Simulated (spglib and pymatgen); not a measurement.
Eu₂ZnGe₃: a form to analyse

The cell below is in an arbitrary setting: basis, origin, orientation and order of atoms are not standard.

```xyz
12
Lattice="-0.0089 -4.2341 -7.3475 -4.5021 0.0000 7.3475 -13.5242 0.0000 7.3475" Properties=species:S:1:pos:R:3 pbc="T T T"
Eu   -14.1208    -0.2330    10.4153
Eu   -14.0597    -2.3397     6.7357
Eu    -5.1777    -2.3397    -0.6001
Eu    -5.1077    -0.2122     3.0678
Ge    -7.0712    -0.2490     5.5051
Ge   -12.1533    -2.3397     4.2647
Ge    -7.0842    -2.3397     1.8709
Ge   -16.0843    -0.1963    12.8526
Ge    -7.6463    -0.2490     7.9780
Ge   -12.1574    -0.1963     7.9780
Zn    -7.5850    -2.3397     4.3033
Zn   -16.1546    -2.3397     9.1797
```

Reduce this cell to its standard setting and name the space group.

Monoclinic, point group 2/m, Pearson symbol mS24; the primitive cell holds 12 atoms. Sites, in one of the equivalent choices of origin:

Space group C2/m (No. 12); a = 9.022 Å, b = 8.468 Å, c = 8.617 Å, α = γ = 90.00°, β = 121.50°

```
atom  site  symmetry       x       y       z
----  ----  --------  ------  ------  ------
Eu      4i         m  0.2431  0.0000  0.0008
Eu      4h         2  0.5000  0.2512  0.5000
Zn      4i         m  0.3093  0.0000  0.6682
Ge      4i         m  0.1996  0.0000  0.3371
Ge      8j         1  0.0521  0.2531  0.1683
```

The structure is the DFT-relaxed one (GGA, GGA+U or r2SCAN) of Materials Project entry mp-1102922. (spglib and pymatgen; tolerance 0.01 Å.)
